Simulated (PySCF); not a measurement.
Gas-phase reaction: 2 GeH₂Cl₂ + Cl₂ → 2 GeHCl₃ + 2 H

Method: PySCF energies (xtb for GFN2) plus ideal-gas RRHO corrections (1 bar). † marks an energy on the PBE0/def2-TZVP geometry and frequencies; other levels use their own. CCSD(T) freezes the core. 6-31G* has spherical d functions here. Open shells (unrestricted): H (multiplicity 2); the rest are closed-shell singlets. GFN2 has no spin-polarisation term. B3LYP is the form with VWN-RPA correlation. Ge: all electrons, no relativistic terms. CCSD(T) isn't extrapolated to the basis-set limit.

```tsv
level	ΔH°(298 K), kJ
B3LYP/6-31G*	…
B3LYP/def2-TZVP†	…
BLYP/def2-TZVP†	…
CCSD(T)/def2-SVP†	104
GFN2-xTB	…
HF/6-31G*	24
PBE/def2-SVP	114
PBE/def2-TZVP†	136
PBE0/def2-QZVP†	131
```

Task: Some entries are withheld; supply them.

Result: 
- B3LYP/6-31G*, ΔH°(298 K), kJ: 147
- B3LYP/def2-TZVP†, ΔH°(298 K), kJ: 159
- BLYP/def2-TZVP†, ΔH°(298 K), kJ: 165
- GFN2-xTB, ΔH°(298 K), kJ: 258
